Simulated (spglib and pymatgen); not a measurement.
Space group Pm-3m (No. 221); a = b = c = 4.493 Å, α = β = γ = 90.00°

```
atom  site  symmetry       x       y       z
----  ----  --------  ------  ------  ------
Li      1b      m-3m  0.5000  0.5000  0.5000
In      3d    4/mm.m  0.0000  0.0000  0.5000
```

### Question
How many optical modes are there at Γ, of which symmetry, and which show in IR and Raman spectra?

### Answer
Point group m-3m, 4 atoms in the primitive cell, 12 modes. Γ = 3T1u + T2u. Acoustic: T1u. IR active: 2T1u. Raman active: none. Silent: T2u. (Labels as in phonopy's character tables, standard setting.)

### Question
Which tensor components does the point group allow?

### Answer
| Quantity | Result |
|---|---|
| Point group | m-3m |
| Centre of inversion | yes |
| Chiral (Sohncke) group | no |
| Spontaneous polarisation | forbidden |
| Dielectric tensor | 1 independent; non-zero ε11, ε22, ε33 |
| Piezoelectric tensor | all zero |
| Elastic tensor | 3 independent; non-zero C11, C12, C13, C22, C23, C33, C44, C55, C66 |

(Cartesian frame: a along x, b in the xy plane; Voigt indices.)

Coordinates from mp-863027 of the Materials Project (computed, not measured). Analysis: spglib and pymatgen, 0.01 Å.
